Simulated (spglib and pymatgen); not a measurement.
Simulated powder pattern, Cu Kα1, λ = 1.54056 Å (kinematic, ideal powder, no thermal factors, no anomalous dispersion; the 14 strongest lines at most, above 1 %, up to 2θ = 90°):

```tsv
2θ (°)	I/Imax (%)
35.00	100
36.09	31
36.45	46
40.16	32
40.73	48
41.81	28
44.27	28
44.69	21
46.33	30
47.81	41
55.91	27
58.15	14
59.24	16
79.73	17
```

**Question.** To which candidate does the pattern belong?
A. VN, P-6m2 (No. 187), a = b = 2.7339 Å, c = 2.6414 Å, α = β = 90.00°, γ = 120.00°
B. VSi2, P6₄22 (No. 181), a = b = 4.5363 Å, c = 6.3125 Å, α = β = 90.00°, γ = 120.00°
C. VGe2, P6₂22 (No. 180), a = b = 4.7742 Å, c = 6.5840 Å, α = β = 90.00°, γ = 120.00°
D. VAs2, C2/m (No. 12), a = 9.0401 Å, b = 3.2865 Å, c = 7.4742 Å, α = γ = 90.00°, β = 119.96°

**Answer.** D, VAs2, C2/m (No. 12), a = 9.0401 Å, b = 3.2865 Å, c = 7.4742 Å, α = γ = 90.00°, β = 119.96°

Other candidates: VSi2, DFT-relaxed, Materials Project mp-11190; VN, DFT-relaxed, Materials Project mp-1018027; VGe2, DFT-relaxed, Materials Project mp-1084800.

The structure is the DFT-relaxed one (GGA, GGA+U or r2SCAN) of Materials Project entry mp-1072660. (spglib and pymatgen; tolerance 0.01 Å.)
